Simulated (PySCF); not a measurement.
Gas-phase reaction: 2 B2O3 + 3 BF2OH → B(OH)3 + 2 O3 + 6 BF

Computed with PySCF and rigid-rotor harmonic-oscillator thermochemistry at 1 bar. † marks an energy on the PBE0/def2-TZVP geometry and frequencies; other levels use their own. MP2 and CCSD(T) freeze the core. 6-31G* has spherical d functions here. All species are closed-shell singlets. B3LYP is the form with VWN-RPA correlation. BF2OH: computed as isolated molecules; such fragments, hydroxides, amides, oligomers or adducts are transient or little studied in the gas. MP2 isn't extrapolated to the basis-set limit. CCSD(T) isn't extrapolated to the basis-set limit. Strong static correlation: O3. Warning, large T1 diagnostic: O3 (CCSD(T)/def2-SVP†). Warning, point group unlike the PBE0 one: B2O3 (PBE/def2-SVP).

| level | ΔH°(298 K), kJ |
|---|---|
| B3LYP/6-31G* | … |
| B3LYP/def2-TZVP† | … |
| BLYP/def2-TZVP† | … |
| CCSD(T)/def2-SVP† | 3662 |
| HF/6-31G* | 3957 |
| HF/def2-TZVP† | 3863 |
| M06-2X/def2-TZVP† | 3799 |
| MP2/def2-TZVPP† | 3696 |
| PBE/def2-SVP | … |
| PBE/def2-TZVP† | 3513 |

What belongs in the gaps?


- B3LYP/6-31G*, ΔH°(298 K), kJ: 3694
- B3LYP/def2-TZVP†, ΔH°(298 K), kJ: 3643
- BLYP/def2-TZVP†, ΔH°(298 K), kJ: 3476
- PBE/def2-SVP, ΔH°(298 K), kJ: 3622
